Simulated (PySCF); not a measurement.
Gas-phase reaction: NH3 + NH = 2 NH2

Method: PySCF energies plus ideal-gas RRHO corrections (1 bar). 'Table' is the NASA 1993 thermochemical table (part measured, part estimated). † marks an energy on the PBE0/def2-TZVP geometry and frequencies; other levels use their own. MP2 and CCSD(T) freeze the core. 6-31G* has spherical d functions here. Open shells (unrestricted): NH (multiplicity 3), NH2 (multiplicity 2); the rest are closed-shell singlets. MP2 isn't extrapolated to the basis-set limit; its ΔH°(298 K) is 73.1 kJ in def2-SVP and 69.7 kJ in def2-TZVPP. CCSD(T) isn't extrapolated to the basis-set limit; its ΔH°(298 K) is 65.1 kJ in def2-SVP and 61.1 kJ in def2-TZVPP. The harmonic model lacks anharmonicity and excited electronic states, which grow with temperature; levels with a mode under 35 cm⁻¹ are left out. The table's entry may be an old estimate for NH, NH2 (not checked at source).

log10 K (1 bar standard state):

```tsv
T (K)	table	CCSD(T)/def2-SVP†	CCSD(T)/def2-TZVPP†	HF/6-31G*	M06-2X/def2-TZVP†	MP2/def2-TZVPP†
1000	-2.6	-2.5	-2.3	-2.6	-2.5	-2.8
1400	-1.6	-1.6	-1.4	-1.6	-1.6	-1.7
1600	-1.3	-1.3	-1.1	-1.3	-1.3	-1.4
1800	-1.1	-1.0	-0.9	-1.0	-1.0	-1.2
2000	-0.9	-0.9	-0.8	-0.9	-0.9	-1.0
```
Ten kJ in ΔG° is worth 0.52 decades in K at 1000 K and 0.26 at 2000 K.
